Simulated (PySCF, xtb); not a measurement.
Zr(OH)3(NH2) (H₅NO₃Zr), SMILES [OH][Zr]([OH])([OH])[NH2], multiplicity 1. The values are those of a single conformer.

Harmonic wavenumbers (cm⁻¹) from GFN2-xTB (xtb) at its own minimum, in rising order: 68, 72, 101, 105, 122, 134, 136, 226, 234, 405, 411, 438, 477, 507, 515, 528, 546, 558, 1499, 3189, 3206, 3527, 3532, 3536.

Problem. What does B3LYP-D3(BJ)/def2-SVP (PySCF 2.14.0) give at its own minimum? (The exact figures need the calculation; the answer reports its results.)

Solution. 127, 159, 165, 166, 167, 181, 232, 250, 281, 283, 311, 344, 447, 472, 633, 698, 705, 715, 1503, 3523, 3607, 3969, 3972, 3975. Paired by order, the mean absolute difference is 149 cm⁻¹ and the zero-point energies are 34.4 and 38.4 kcal/mol.
